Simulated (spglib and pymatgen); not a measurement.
**CsNdS2: a form to analyse**

Space group R-3m, hexagonal axes (No. 166); a = 4.2321 Å, b = 4.2321 Å, c = 24.3427 Å, α = 90.00°, β = 90.00°, γ = 120.00°

```tsv
atom	site	symmetry	x	y	z
Cs	3a	-3m	0.0000	0.0000	0.0000
Nd	3b	-3m	0.0000	0.0000	0.5000
S	6c	3m	0.0000	0.0000	0.2290
```

Q: List the spots of the zero-order Laue zone for the beam along [210].

A: one of each Friedel pair, out to 0.74 1/Å (kinematic intensities, thin crystal, no double diffraction; above 0.5 % of the strongest):

```json
[
 {"hkl": "003", "g (1/Å)": "0.123", "d (Å)": "8.114", "I (%)": "6.8"},
 {"hkl": "006", "g (1/Å)": "0.246", "d (Å)": "4.057", "I (%)": "65"},
 {"hkl": "009", "g (1/Å)": "0.370", "d (Å)": "2.705", "I (%)": "12"},
 {"hkl": "1 -2 0", "g (1/Å)": "0.473", "d (Å)": "2.116", "I (%)": "100"},
 {"hkl": "1 -2 3", "g (1/Å)": "0.488", "d (Å)": "2.048", "I (%)": "1.4"},
 {"hkl": "1 -2 -3", "g (1/Å)": "0.488", "d (Å)": "2.048", "I (%)": "1.4"},
 {"hkl": "0 0 12", "g (1/Å)": "0.493", "d (Å)": "2.029", "I (%)": "45"},
 {"hkl": "1 -2 6", "g (1/Å)": "0.533", "d (Å)": "1.876", "I (%)": "20"},
 {"hkl": "1 -2 -6", "g (1/Å)": "0.533", "d (Å)": "1.876", "I (%)": "20"},
 {"hkl": "1 -2 9", "g (1/Å)": "0.600", "d (Å)": "1.667", "I (%)": "3.7"},
 {"hkl": "1 -2 -9", "g (1/Å)": "0.600", "d (Å)": "1.667", "I (%)": "3.7"},
 {"hkl": "0 0 15", "g (1/Å)": "0.616", "d (Å)": "1.623", "I (%)": "4.4"},
 {"hkl": "1 -2 12", "g (1/Å)": "0.683", "d (Å)": "1.464", "I (%)": "23"},
 {"hkl": "1 -2 -12", "g (1/Å)": "0.683", "d (Å)": "1.464", "I (%)": "23"},
 {"hkl": "0 0 18", "g (1/Å)": "0.739", "d (Å)": "1.352", "I (%)": "32"}
]
```

Structure: Materials Project mp-9081, relaxed with DFT. Analysis: spglib and pymatgen, 0.01 Å.
